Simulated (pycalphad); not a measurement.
CALPHAD calculation (pycalphad, COST 507 light-alloy database (1999)), 1 atm. These are 1990s assessments: newer ones move some temperatures and phases. The system is extrapolated from its subsystems; higher-order compounds may be missing. Kinetics are ignored, which matters at the lower temperatures.

Molar enthalpy of Al-0.4667Cu-1.375Cr (wt.%) in equilibrium (SER reference):

```csv
T (K),H (kJ/mol),phases
1850,57.71,liquid
1770,55.16,liquid
1690,52.62,liquid
1610,50.07,liquid
1530,47.53,liquid
1450,44.98,liquid
1370,42.44,liquid
1290,39.90,liquid
1210,37.36,liquid
1130,34.82,liquid
1090,33.55,liquid
1050,32.28,liquid
970,29.12,liquid + AL13CR2
890,16.13,fcc + AL13CR2
850,14.81,fcc + AL13CR2
810,13.53,fcc + AL13CR2
730,11.07,fcc + AL13CR2
650,8.72,fcc + AL13CR2
570,6.45,fcc + AL13CR2 + ALCU_THETA
```

Cooling from 1050 K to 890 K, across the freezing range, releases 16.1 kJ/mol, or 593 J/g. The slope is 32 J/(mol K) in the liquid and 33 J/(mol K) just below the solidus, where it includes any heat of precipitation. Liquidus 1026 K, solidus 922 K. Changes were sought between steps of 40 K, so a narrower field can be missed.

Database names, with the compositions (at.%) that they take in these runs: AL13CR2: Al 87 Cr 13; ALCU_THETA: Al 67 Cu 33.
